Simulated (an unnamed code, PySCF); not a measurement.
Process, species as SMILES: FC(F)(F)CCl + 4 C (CH4) → CC (C2H6) [ethane] + CCl (CH3Cl) [chloromethane] + 3 CF (CH3F)
Structures are relaxed separately at B3LYP-D3(BJ)/def2-TZVP in the unnamed code, one conformer each, not searched for the lowest. Frequencies are from the unnamed code or PySCF.

Property: bond separation energy (enthalpy at 298 K, with B3LYP-D3(BJ) rigid-rotor harmonic-oscillator terms), in kcal/mol. Cores are frozen in the correlated levels unless marked. No spin-orbit coupling. Non-relativistic. Basis-set limits of correlation are two-point, X^-3; Hartree-Fock from the larger set. [CCSD(T)-MP2]/basis is that difference in the basis named.

| level | program | bond separation energy (kcal/mol) |
|---|---|---|
| CCSD/6-31G | unnamed code | [?] |
| CCSD/cc-pV(D+d)Z | unnamed code | 46.2 |
| RI-MP2/CBS(cc-pV(T+d)Z,cc-pV(Q+d)Z)+[CCSD(T)-MP2]/cc-pV(T+d)Z | unnamed code | [?] |

Question: Complete the blanks.

Answer: 
- CCSD/6-31G, bond separation energy (kcal/mol): 36.2
- RI-MP2/CBS(cc-pV(T+d)Z,cc-pV(Q+d)Z)+[CCSD(T)-MP2]/cc-pV(T+d)Z, bond separation energy (kcal/mol): 41.4
